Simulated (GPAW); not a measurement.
# 1 ML Cr on Nb(110), 3 substrate layers: which magnetic order is lowest

A self-consistent run ends on one state, which hangs on the start. Several orders of 1 ML Cr on Nb(110), 3 substrate layers are started in GPAW and their energies compared.

Program: GPAW 26.7.0. Level of theory: PBE; plane waves with GPAW's PAW setups, scalar-relativistic. Results are calculated unless marked as measured.

**1. The structure**

The cell holds 4 atoms: 3 Nb and 1 Cr. Cell: a = 2.882 Å, b = 2.882 Å, c = 20.859 Å, α = 90.0°, β = 90.0°, γ = 109.5°. pseudomorphic film on the substrate's lattice, hard-sphere layer spacings, unrelaxed, 14 A of vacuum. Vacuum lies along c.

**2. Order 1, typed as ferro +**

Parallel moments need no larger cell; this start tests for a ferromagnetic state only.

Input file order1.py:

```python
import json
import numpy as np
from ase import Atoms
from ase.parallel import paropen, parprint
from gpaw import GPAW

atoms = Atoms(['Nb', 'Nb', 'Nb', 'Cr'],
    cell=[[1.66395, -2.353181, 0.0],
         [1.66395, 2.353181, 0.0],
         [0.0, 0.0, 20.859321]],
    scaled_positions=[[0.0, 0.0, 0.335581],
         [0.5, 0.5, 0.448393],
         [0.0, 0.0, 0.561205],
         [0.5, 0.5, 0.664419]],
    pbc=True,
    magmoms=[0.0, 0.0, 0.0, 2.5])
atoms.calc = GPAW(mode={'name': 'pw', 'ecut': 500},
    xc='PBE',
    kpts={'size': (12, 12, 1), 'gamma': True},
    occupations={'name': 'fermi-dirac', 'width': 0.05},
    convergence={'density': 1e-05, 'energy': 1e-05},
    maxiter=250,
    symmetry={'tolerance': 1e-4},
    txt='order1.txt')
e = atoms.get_potential_energy(force_consistent=True)
res = {'free_energy': e, 'energy_sigma0': atoms.get_potential_energy(), 'fermi_energy': atoms.calc.get_fermi_level()}
res['moments'] = atoms.get_magnetic_moments().tolist()
res['total'] = atoms.get_magnetic_moment()
parprint('site moments (muB):', np.round(res['moments'], 3))
parprint(f"total moment: {res['total']:.3f} muB")
parprint(f'free energy: {e:.6f} eV')
atoms.calc.write('order1.gpw')
with paropen('results.json', 'w') as f:
    json.dump(res, f)
```

On the command line:

```
OMP_NUM_THREADS=1 mpirun -n 4 gpaw python order1.py > order1.log
```

Planned after this: start 2: antiferro q=(1/2,1/2,0) +-; run 3 (antiferro q=(0,1/2,0) +-); run 4 (no spin polarisation); ranking. Settings of the main run: cutoff 500 eV, 6×12×1 k-mesh, fermi-dirac occupations, smearing width 0.05 eV, mesh matched on, collinear spin, starting moments 0 0 0 0 0 0 2.5 -2.5 μB.

Before running: what should come out for the largest site moment?

Opposed moments of equal size cancel, so the cell has no net moment. Symmetry leaves 4 kinds of site among the 8 atoms, and equivalent atoms carry values of equal size. The lowest state found is antiferromagnetic, reached from the start antiferro q=(1/2,1/2,0) +-, with moments up to 2.99 μB.

```
lowest state found                 : antiferromagnetic (started as antiferro q=(1/2,1/2,0) +-)
largest site moment                : 2.99 μB
next state                         : antiferromagnetic, 91.4 meV a seeded atom higher
energy gained by spin polarisation : 597 meV a seeded atom
```

The next state costs 91 meV a seeded atom. This is the lowest of 4 finished starts, no proof of the ground state.

Measured cost of this study's runs, whether or not they are used above (GPAW, whole script, PBE, Nb3Cr, cutoff 500 eV), all on 4 MPI ranks of Intel Xeon Platinum 8488C (Sapphire Rapids), shared host:

| atoms | k-mesh | runs | wall time |
| --- | --- | --- | --- |
| 4 | 12×12×1 | 2 | 31 to 97 s each |
| 8 | 6×12×1 | 1 | 6.8 min |
| 8 | 12×6×1 | 1 | 6.7 min |

[Logs and program files are shortened in this print: banners, set-up blocks, solver, clock and traceback lines can be left out without a mark of their own.]

[Logs are printed without paths, hosts, clocks, repeated set-up lines and the standing remarks that a program may print on its own settings, such as how far it seeks lower states.]

[Hosts, paths, dates, database ids (printed as entryN), source tags and the programs' standing remarks are cut or masked in the printed files.]

[Where a cell is said to come from a database of computed structures, the database is the Materials Project.]
